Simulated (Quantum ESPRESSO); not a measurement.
# Electric field gradients in KCaClF₂ (changed cell)

```
CaKClF2
1.0
    4.47241     0.00000     0.00000
    0.00000     5.49389     0.00000
    0.00000     0.00000     4.47241
K Ca Cl F
1 1 1 2
Direct
  0.50000   0.50000   0.50000
  0.00000   0.00000   0.00000
  0.00000   0.50000   0.00000
  0.50000   0.00000   0.00000
  0.00000   0.00000   0.50000
```
The cell was made here from a computed Materials Project entry: one of 3 F replaced by Cl, cell and atoms relaxed (PBE without dispersion, pw.x of a modified build of Quantum ESPRESSO, symmetry kept). The parent is KCaF3 in Pm-3m; whether this form has been observed was not checked. The swapped cell is a model, not a known phase. Stability against distortions was not tested.

Principal values are ordered |Vxx| ≤ |Vyy| ≤ |Vzz|, η = (Vxx − Vyy)/Vzz, and C_Q = eQVzz/h is given by its size. Cores are frozen. Against all-electron runs on small test molecules, this scheme's |Vzz| missed by +10 % on K, −3 to −9 % on Cl, −6 to +4 % (−29 % in KF) on F. Ca had no test against all-electron runs.

Quadrupole moments taken as inputs (sizes, barn, from the tables of PySCF and pymatgen): ³⁹K 0.0585, ⁴³Ca 0.0408, ³⁵Cl 0.0817.

Q: What do the calculations give at each independent site (field gradients by a PBE PAW density (pw.x of Quantum ESPRESSO, JTH datasets) with the all-electron reconstruction of Petrilli and co-workers, 25 Ha, k-mesh 5×5×5 through Γ)?

A: 
| site | site symmetry | Vzz (a.u.) | η_Q | ∣C_Q∣ (MHz) |
|---|---|---|---|---|
| K (atom 1) | 4/mmm | 0.135 | 0.00 | 1.85 (³⁹K) |
| Ca (atom 2) | 4/mmm | 0.522 | 0.00 | 5.01 (⁴³Ca) |
| Cl (atom 3) | 4/mmm | 0.174 | 0.00 | 3.35 (³⁵Cl) |
| F (atoms 4, 5) | mmm | -0.171 | 0.59 | – |
